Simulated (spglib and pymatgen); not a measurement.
# Mg3(PO4)2: a form to analyse

```cif
data_Mg6O16P4
_chemical_formula_sum 'Mg6 P4 O16'
_space_group_name_H-M_alt 'P21/c'
_space_group_IT_number 14
_space_group_name_Hall '-P 2ybc'
_cell_length_a 5.07976
_cell_length_b 8.19086
_cell_length_c 8.83383
_cell_angle_alpha 90.000
_cell_angle_beta 120.998
_cell_angle_gamma 90.000
loop_
_atom_site_label
_atom_site_type_symbol
_atom_site_symmetry_multiplicity
_atom_site_Wyckoff_symbol
_atom_site_fract_x
_atom_site_fract_y
_atom_site_fract_z
_atom_site_occupancy
Mg1 Mg 4 e 0.51202 0.35662 0.10875 1
Mg2 Mg 2 b 0.50000 0.50000 0.50000 1
P1 P 4 e 0.16317 0.19522 0.19934 1
O1 O 4 e 0.30711 0.07534 0.35524 1
O2 O 4 e 0.31730 0.36462 0.26122 1
O3 O 4 e 0.81719 0.19905 0.12357 1
O4 O 4 e 0.23961 0.14478 0.05900 1
```

Task: List the strongest reflections for Cu Kα radiation (λ = 1.54184 Å).

Result: Simulated powder pattern, Cu Kα, λ = 1.54184 Å (kinematic, ideal powder, no thermal factors, no anomalous dispersion; the 30 strongest lines at most, above 1 %, up to 2θ = 90°):

| 2θ (°) | d (Å) | I/Imax (%) | hkl |
|---|---|---|---|
| 15.94 | 5.560 | 9.9 | (011) |
| 20.40 | 4.354 | 23 | (100) |
| 20.61 | 4.309 | 19 | (-1 1 1) |
| 21.70 | 4.095 | 22 | (020) |
| 21.77 | 4.082 | 24 | (-1 0 2) |
| 23.13 | 3.845 | 84 | (110) |
| 24.37 | 3.653 | 26 | (-1 1 2) |
| 25.93 | 3.437 | 100 | (012) |
| 28.01 | 3.185 | 15 | (-1 2 1) |
| 29.95 | 2.983 | 18 | (120) |
| 32.20 | 2.780 | 14 | (022) |
| 35.43 | 2.534 | 20 | (-2 0 2) |
| 36.04 | 2.492 | 22 | (121) |
| 37.28 | 2.412 | 7.3 | (013) |
| 37.41 | 2.404 | 24 | (-1 3 1) |
| 38.94 | 2.313 | 6.6 | (130) |
| 42.57 | 2.124 | 23 | (-1 1 4) |
| 42.95 | 2.106 | 10 | (-2 2 1) |
| 43.95 | 2.060 | 8.8 | (131) |
| 44.39 | 2.041 | 15 | (-2 2 3)+(-2 0 4) |
| 49.93 | 1.827 | 7.5 | (-2 2 4) |
| 51.56 | 1.772 | 9.2 | (113) |
| 53.42 | 1.715 | 8.8 | (141) |
| 54.23 | 1.692 | 7.7 | (-2 1 5) |
| 56.09 | 1.640 | 9.5 | (-3 1 2) |
| 59.17 | 1.562 | 10.0 | (-3 2 3) |
| 60.34 | 1.534 | 17 | (231) |
| 61.92 | 1.499 | 7.3 | (-1 4 4) |
| 65.22 | 1.431 | 7.9 | (-1 5 3) |
| 70.03 | 1.343 | 6.1 | (061) |

The structure is the DFT-relaxed one (GGA, GGA+U or r2SCAN) of Materials Project entry mp-14396. Analysis: spglib and pymatgen, 0.01 Å.
